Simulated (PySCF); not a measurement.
Gas-phase reaction: 4 GeHCl3 → 2 GeH2Cl2 + Cl2 + 2 GeCl3

Computed with PySCF and rigid-rotor harmonic-oscillator thermochemistry at 1 bar. † marks an energy on the PBE0/def2-TZVP geometry and frequencies. CCSD(T) freezes the core. Open shells (unrestricted): GeCl3 (multiplicity 2); the rest are closed-shell singlets. B3LYP is the form with VWN-RPA correlation. Ge: all electrons, no relativistic terms. GeCl3: computed as isolated molecules; such fragments, hydroxides, amides, oligomers or adducts are transient or little studied in the gas. CCSD(T) isn't extrapolated to the basis-set limit. The harmonic model lacks anharmonicity and excited electronic states, which grow with temperature; levels with a mode under 35 cm⁻¹ are left out.

ΔH° and ΔS° at 298 K: B3LYP/def2-TZVP† 477 kJ, 178 J/K; CCSD(T)/def2-SVP† 564 kJ, 178 J/K; PBE0/def2-SVP† 538 kJ, 178 J/K; r2SCAN/def2-TZVP† 516 kJ, 178 J/K; ωB97X-V/def2-TZVP† 552 kJ, 178 J/K.

Q: With the heat capacities included, give log10 K (1 bar) at 600, 1000, 1400, 2000, 2500 K from B3LYP/def2-TZVP†, CCSD(T)/def2-SVP†, PBE0/def2-SVP†, r2SCAN/def2-TZVP†, ωB97X-V/def2-TZVP†.

A: 
```
T (K)  B3LYP/def2-TZVP†  CCSD(T)/def2-SVP†  PBE0/def2-SVP†  r2SCAN/def2-TZVP†  ωB97X-V/def2-TZVP†
-----  ----------------  -----------------  --------------  -----------------  ------------------
600               -32.3              -39.9           -37.6              -35.7               -38.8
1000              -15.9              -20.4           -19.1              -17.9               -19.8
1400               -8.9              -12.1           -11.2              -10.3               -11.7
2000               -3.7               -6.0            -5.3               -4.7                -5.7
2500               -1.4               -3.2            -2.6               -2.2                -2.9
```
